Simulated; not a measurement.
A set of related cells and their size of the site moment on Fe.

Cell A: a sheet of composition Fe2 built on Fe (bcc, Im-3m) (111), with 1 atoms on that crystal's sites, 2 atoms, hexagonal cell of 4.00 Å (13.9 Å²), symmetry P6/mmm, 0.0 Å thick under 16 Å of vacuum, in-plane vectors held at the crystal's; planes from bottom to top: Fe2, all atoms in one plane; spin state with PBE: parallel moments, net moment 5.9 μB a cell, k-point mesh 13×13×1.
```xyz
2
Lattice="4.0048 0.0000 0.0000 -2.0024 3.4683 0.0000 0.0000 0.0000 16.0000" Properties=species:S:1:pos:R:3 pbc="T T T"
Fe     0.0000     2.3122     8.0000
Fe     2.0024     1.1561     8.0000
```

Cell B: a sheet of composition Fe, 1 atom, square cell of 2.31 Å (5.4 Å²), symmetry P4/mmm, 0.0 Å thick under 16 Å of vacuum, in-plane vectors relaxed; planes from bottom to top: Fe; a model cell; spin state with PBE: net moment 2.7 μB a cell, k-point mesh 26×26×1.
```
Fe
1.0
    2.31351     0.00000     0.00000
    0.00000     2.31351     0.00000
    0.00000     0.00000    16.00000
Fe
1
Direct
  0.00000   0.00000   0.50000
```

Cell C: a sheet of composition Fe3, 3 atoms, hexagonal cell of 4.72 Å (19.3 Å²), symmetry P6/mmm, 0.0 Å thick under 16 Å of vacuum, in-plane vectors relaxed; planes from bottom to top: Fe3, all atoms in one plane; a model cell; spin state with PBE: parallel moments, net moment 8.9 μB a cell, k-point mesh 18×18×1.
```
Fe
1.0
    4.71931     0.00000     0.00000
   -2.35965     4.08704     0.00000
    0.00000     0.00000    16.00000
Fe
3
Cartesian
  2.35965   0.00000   8.00000
 -1.17983   2.04352   8.00000
  1.17983   2.04352   8.00000
```

Cell D: a sheet of composition Fe, 1 atom, hexagonal cell of 2.41 Å (5.0 Å²), symmetry P6/mmm, 0.0 Å thick under 16 Å of vacuum, in-plane vectors relaxed; planes from bottom to top: Fe; a model cell; spin state with PBE: net moment 2.6 μB a cell, k-point mesh 30×30×1.
```
Fe
1.0
    2.40665     0.00000     0.00000
   -1.20333     2.08422     0.00000
    0.00000     0.00000    16.00000
Fe
1
Direct
  0.00000   0.00000   0.50000
```

Computed with an electronic-structure code (plane waves, PAW), the program's default PAW set, cutoff 420 eV, 500 eV for r2SCAN. The structures are at rest with PBE, within the held lattices; other levels are single points on them. Neutral cells; Fermi-Dirac smearing of at most 0.10 eV in the solids, energies taken to zero width. The lattices are those relaxed with PBE or held as stated, so at other levels the solids can be strained, which adds to the spread. Spin states are those reached from the starting moments, not proven ground states. A dispersion term ran beside these levels; it doesn't touch the electrons. Spin density integrated in a sphere around each atom; mean over the atoms, with the range where they differ.

Values (μB):

```json
[
 {"cell": "A", "PBE": "2.61", "r2SCAN": "2.85"},
 {"cell": "B", "PBE": "2.62", "r2SCAN": "2.96"},
 {"cell": "C", "PBE": "2.76", "r2SCAN": "3.04"},
 {"cell": "D", "PBE": "2.53", "r2SCAN": "2.95"}
]
```

With PBE the value is lowest for D and highest for C. With r2SCAN the value is lowest for A and highest for C.

The program is a first-principles code.
